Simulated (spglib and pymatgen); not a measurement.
```cif
data_Bi4Mg4O20V4
_chemical_formula_sum 'Mg4 V4 Bi4 O20'
_space_group_name_H-M_alt 'P21/c'
_space_group_IT_number 14
_space_group_name_Hall '-P 2ybc'
_cell_length_a 5.40159
_cell_length_b 11.71094
_cell_length_c 8.00453
_cell_angle_alpha 90.000
_cell_angle_beta 112.747
_cell_angle_gamma 90.000
loop_
_space_group_symop_operation_xyz
  'x, y, z'
  '-x, -y, -z'
  '-x, y+1/2, -z+1/2'
  'x, -y+1/2, z+1/2'
loop_
_atom_site_label
_atom_site_type_symbol
_atom_site_symmetry_multiplicity
_atom_site_Wyckoff_symbol
_atom_site_fract_x
_atom_site_fract_y
_atom_site_fract_z
_atom_site_occupancy
Mg1 Mg 4 e 0.44960 0.42140 0.32330 1
V1 V 4 e 0.81350 0.35160 0.02890 1
Bi1 Bi 4 e 0.05860 0.09550 0.17560 1
O1 O 4 e 0.24770 0.57200 0.17170 1
O2 O 4 e 0.70340 0.43180 0.17390 1
O3 O 4 e 0.15130 0.32500 0.13710 1
O4 O 4 e 0.24120 0.47310 0.48550 1
O5 O 4 e 0.32470 0.78580 0.01570 1
```

Problem. How many optical modes are there at Γ, of which symmetry, and which show in IR and Raman spectra?

Solution. Point group 2/m, 32 atoms in the primitive cell, 96 modes. Γ = 24Ag + 24Bg + 24Au + 24Bu. Acoustic: Au + 2Bu. IR active: 23Au + 22Bu. Raman active: 24Ag + 24Bg. Silent: none. (Labels as in phonopy's character tables, standard setting.)

Structure: Materials Project mp-561538, relaxed with DFT. (spglib and pymatgen; tolerance 0.01 Å.)
